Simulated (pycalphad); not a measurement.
An equivalent pycalphad script:

```python
from pycalphad import Database, equilibrium, calculate, variables as v
import numpy as np
db = Database('COST507.tdb')
comps = ['AL', 'FE', 'VA']
phases = ['AL13FE4', 'AL2FE', 'AL5FE2', 'AL5FE4', 'BCC_B2', 'FCC_A1', 'LIQUID']
eq = equilibrium(db, comps, phases, {v.X('FE'): 0.134, v.T: np.arange(1850, 499, -40), v.P: 101325, v.N: 1}, output=['HM', 'SM'])
```

Computed with pycalphad from the COST 507 light-alloy database (1999), at 1 atm. The data set is of 1999 and partly superseded. Phase fractions are per mole of atoms. Diffusion is slow at the low end, where real alloys seldom reach equilibrium.

Results at three of the temperatures:

```
T = 1610.00 K, P = 101325 Pa, N = 1 mol of atoms
G = -103662 J/mol, H = 40968 J/mol, S = 89.83 J/(mol K)  (SER reference)
chemical potentials (J/mol): Al -95398, Fe -157073
phase             fraction      x(Al)      x(Fe)
LIQUID              1.0000     0.8660     0.1340
```

```
T = 890.00 K, P = 101325 Pa, N = 1 mol of atoms
G = -48861 J/mol, H = 507 J/mol, S = 55.47 J/(mol K)  (SER reference)
chemical potentials (J/mol): Al -35277, Fe -136652
phase             fraction      x(Al)      x(Fe)
AL13FE4             0.5651     0.7630     0.2370
FCC_A1              0.4349     0.9999    0.00015
```

```
T = 730.00 K, P = 101325 Pa, N = 1 mol of atoms
G = -40474 J/mol, H = -4509 J/mol, S = 49.27 J/(mol K)  (SER reference)
chemical potentials (J/mol): Al -26420, Fe -131299
phase             fraction      x(Al)      x(Fe)
AL13FE4             0.5675     0.7639     0.2361
FCC_A1              0.4325     1.0000   1.66e-05
```

Changes of the phase set, refined by bisection:

| T (°C) | phases above | phases below |
|---|---|---|
| 1079.2 | liquid | AL13FE4 + liquid |
| 654.0 | AL13FE4 + liquid | AL13FE4 + fcc |

Database names, with the compositions (at.%) that they take in these runs: AL13FE4: Al 76 Fe 24. FCC_A1 is fcc.
